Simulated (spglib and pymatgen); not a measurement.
**GdCrB4 structure problem**

Space group Pbam (No. 55); a = 5.9617 Å, b = 11.5278 Å, c = 3.4605 Å, α = β = γ = 90.00°

```tsv
atom	site	symmetry	x	y	z
Gd	4g	..m	0.1248	0.1510	0.0000
Cr	4g	..m	0.1235	0.4192	0.0000
B	4h	..m	0.2801	0.3167	0.5000
B	4h	..m	0.3608	0.4676	0.5000
B	4h	..m	0.3868	0.0466	0.5000
B	4h	..m	0.4756	0.1903	0.5000
```

Problem. Which lines does a powder of this crystal give with Mo Kα radiation (λ = 0.71073 Å)?

Solution. Simulated powder pattern, Mo Kα, λ = 0.71073 Å (kinematic, ideal powder, no thermal factors, no anomalous dispersion; the 30 strongest lines at most, above 1 %, up to 2θ = 45°):

```tsv
2θ (°)	d (Å)	I/Imax (%)	hkl
9.84	4.144	38	(120)
11.79	3.460	90	(001)
12.63	3.230	51	(130)
14.15	2.886	79	(210)
14.17	2.882	37	(040)
15.38	2.656	36	(121)
15.74	2.595	26	(140)
17.31	2.361	59	(131)
17.36	2.355	19	(230)
18.45	2.216	100	(211)
18.47	2.215	47	(041)
19.71	2.076	37	(141)
21.03	1.947	30	(231)
22.47	1.824	21	(250)
23.23	1.765	13	(330)
23.70	1.730	27	(002)
25.45	1.613	22	(251)
25.87	1.587	15	(170)
26.12	1.572	15	(331)
26.95	1.525	14	(132)
27.59	1.490	13	(400)
27.71	1.484	25	(212)
27.72	1.483	12	(042)
28.52	1.443	19	(171)+(420)
30.09	1.369	19	(401)
31.77	1.298	15	(181)
32.89	1.255	14	(252)
33.41	1.236	16	(441)
34.73	1.191	11	(371)
35.37	1.170	11	(172)
```

Structure: Materials Project mp-1190957, relaxed with DFT. Worked out with spglib and pymatgen to 0.01 Å.
